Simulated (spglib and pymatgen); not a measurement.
# NaHoF4 in P4/mmm

```cif
data_F4HoNa
_chemical_formula_sum 'Na1 Ho1 F4'
_space_group_name_H-M_alt 'P4/mmm'
_space_group_IT_number 123
_space_group_name_Hall '-P 4 2'
_cell_length_a 3.75975
_cell_length_b 3.75975
_cell_length_c 5.41068
_cell_angle_alpha 90.000
_cell_angle_beta 90.000
_cell_angle_gamma 90.000
loop_
_atom_site_label
_atom_site_type_symbol
_atom_site_symmetry_multiplicity
_atom_site_Wyckoff_symbol
_atom_site_fract_x
_atom_site_fract_y
_atom_site_fract_z
_atom_site_occupancy
Na1 Na 1 a 0.00000 0.00000 0.00000 1
Ho1 Ho 1 d 0.50000 0.50000 0.50000 1
F1 F 4 i 0.00000 0.50000 0.26725 1
```

Q: Do the factor-group analysis of the Γ-point phonons.

A: Point group 4/mmm, 6 atoms in the primitive cell, 18 modes. Γ = A1g + B1g + 2Eg + 3A2u + B2u + 4Eu. Acoustic: A2u + Eu. IR active: 2A2u + 3Eu. Raman active: A1g + B1g + 2Eg. Silent: B2u. (Labels as in phonopy's character tables, standard setting.)

Coordinates from mp-1220708 of the Materials Project (computed, not measured). Analysis: spglib and pymatgen, 0.01 Å.
